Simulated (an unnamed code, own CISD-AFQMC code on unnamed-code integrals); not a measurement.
C3H4N, SMILES `C#C[N+]C` (lower triplet) (charge 1, multiplicity 3). This triplet lies 0.78 eV below the relaxed singlet at the level B3LYP/cc-pVTZ // B3LYP-D3(BJ)/def2-TZVP (unnamed code).

Cartesian coordinates (Å):
```xyz
8

C      2.3817     0.3413    -0.3205
C      1.1080     0.1587    -0.2740
N     -0.0597    -0.0094    -0.2318
C     -1.4574    -0.2098    -0.1807
H      3.4416     0.4975    -0.3571
H     -1.6539    -1.2685     0.0047
H     -1.8696     0.3977     0.6287
H     -1.8906     0.0925    -1.1372
```
Charge +1, spin multiplicity 3.

Frozen-core correlation energies in cc-pVDZ at a geometry from B3LYP-D3(BJ)/def2-TZVP, on an HF energy of -170.03595 Ha (<S^2> = 2.28). Wave-function levels are from the unnamed code, the walk from an own CISD-AFQMC code on the unnamed code integrals (time step 0.005/Ha, trial state from CCSD amplitudes, largest double 0.06).

| level | correlation energy (mHa) |
|---|---|
| MP2 | -466.2 |
| CCSD | -522.4 |
| CCSD(T) | -541.2 |

Task: What correlation energy does phaseless AFQMC give, and where does it lie among these levels?

Result: -543.6 ± 0.4 mHa (one standard error). AFQMC minus each level: MP2 -77.4 mHa, CCSD -21.2 mHa, CCSD(T) -2.3 mHa. The trial state is poor here (a large double or spin contamination), so the constraint can bias the walk beyond its error bar.
